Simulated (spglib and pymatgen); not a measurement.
Space group P6₃mc (No. 186); a = 10.2497 Å, b = 10.2497 Å, c = 7.9693 Å, α = 90.00°, β = 90.00°, γ = 120.00°

| atom | site | symmetry | x | y | z |
|---|---|---|---|---|---|
| K | 6c | .m. | 0.2935 | 0.1468 | 0.0435 |
| K | 6c | .m. | 0.5281 | 0.0562 | 0.3675 |
| Mn | 2b | 3m. | 0.3333 | 0.6667 | 0.2513 |
| Se | 2b | 3m. | 0.6667 | 0.3333 | 0.0758 |
| Se | 6c | .m. | 0.1948 | 0.3897 | 0.1509 |

### Question
With the formal charges K +1, Mn +2, Se -2, give the electrostatic site potentials and the Ewald energy per formula unit.

### Answer
Ewald energy -102.90 eV per K6MnSe4 (-9929 kJ/mol). Potentials: K (6c at 0.294, 0.147, 0.043) -7.80 V, K (6c at 0.528, 0.056, 0.368) -7.41 V, Mn (2b) -18.47 V, Se (2b) 15.38 V, Se (6c) 15.41 V (zero of potential: the cell average). This is the point-charge term alone, without repulsion, polarisation or covalency.

Coordinates from mp-18481 of the Materials Project (computed, not measured). By spglib and pymatgen, symprec 0.01 Å.
